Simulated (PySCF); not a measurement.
Gas-phase reaction: SiHCl + Si2H5 + 5 Cl ⇌ 3 SiH2Cl2

Computed with PySCF (xtb for GFN2) and rigid-rotor harmonic-oscillator thermochemistry at 1 bar. † marks an energy on the PBE0/def2-TZVP geometry and frequencies; other levels use their own. CCSD(T) freezes the core. 6-31G* has spherical d functions here. Open shells (unrestricted): Si2H5 (multiplicity 2), Cl (multiplicity 2, electronic degeneracy 6); the rest are closed-shell singlets. GFN2 has no spin-polarisation term. Spin-orbit splitting is ignored; it lowers the true energy and changes the entropy of Cl. SiHCl, Si2H5: computed as isolated molecules; such fragments, hydroxides, amides, oligomers or adducts are transient or little studied in the gas. CCSD(T) isn't extrapolated to the basis-set limit; its ΔH°(298 K) is -1643.2 kJ in def2-SVP and -1775.9 kJ in def2-TZVPP. The harmonic model lacks anharmonicity and excited electronic states, which grow with temperature; levels with a mode under 35 cm⁻¹ are left out. Internal rotation in Si2H5 is treated as a harmonic vibration of one conformer, which makes the entropy rough.

ΔH° and ΔS° at 298 K: CCSD(T)/def2-SVP† -1643 kJ, -524 J/K; GFN2-xTB -1824 kJ, -514 J/K; HF/6-31G* -1343 kJ, -525 J/K; HF/def2-TZVP† -1429 kJ, -524 J/K; ωB97M-V/def2-TZVP† -1863 kJ, -524 J/K.

Task: With the heat capacities included, give log10 K (1 bar) at 600, 1400, 1600, 1800, 2000 K from CCSD(T)/def2-SVP†, GFN2-xTB, HF/6-31G*, HF/def2-TZVP†, ωB97M-V/def2-TZVP†.

Result: 
```tsv
T (K)	CCSD(T)/def2-SVP†	GFN2-xTB	HF/6-31G*	HF/def2-TZVP†	ωB97M-V/def2-TZVP†
600	115.4	131.8	89.2	96.8	134.6
1400	33.3	40.8	21.9	25.3	41.5
1600	25.6	32.3	15.6	18.6	32.8
1800	19.6	25.7	10.7	13.4	26.0
2000	14.8	20.4	6.8	9.2	20.6
```
